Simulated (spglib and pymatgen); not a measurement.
# Pr(AlZn)$_{2}$ in I4/mmm

Space group I4/mmm (No. 139); a = 4.202 Å, b = 4.202 Å, c = 10.890 Å, α = 90.00°, β = 90.00°, γ = 90.00°

| atom | site | symmetry | x | y | z |
|---|---|---|---|---|---|
| Pr | 2a | 4/mmm | 0.0000 | 0.0000 | 0.0000 |
| Al | 4d | -4m2 | 0.0000 | 0.5000 | 0.2500 |
| Zn | 4e | 4mm | 0.0000 | 0.0000 | 0.3878 |

Question: List all atoms of the conventional cell.

Answer: 10 atoms, in fractional coordinates:

| atom | x | y | z |
|---|---|---|---|
| Pr | 0.0000 | 0.0000 | 0.0000 |
| Pr | 0.5000 | 0.5000 | 0.5000 |
| Al | 0.0000 | 0.5000 | 0.2500 |
| Al | 0.0000 | 0.5000 | 0.7500 |
| Al | 0.5000 | 0.0000 | 0.2500 |
| Al | 0.5000 | 0.0000 | 0.7500 |
| Zn | 0.0000 | 0.0000 | 0.3878 |
| Zn | 0.0000 | 0.0000 | 0.6122 |
| Zn | 0.5000 | 0.5000 | 0.1122 |
| Zn | 0.5000 | 0.5000 | 0.8878 |

The structure is the DFT-relaxed one (GGA, GGA+U or r2SCAN) of Materials Project entry mp-11846. Analysis: spglib and pymatgen, 0.01 Å.
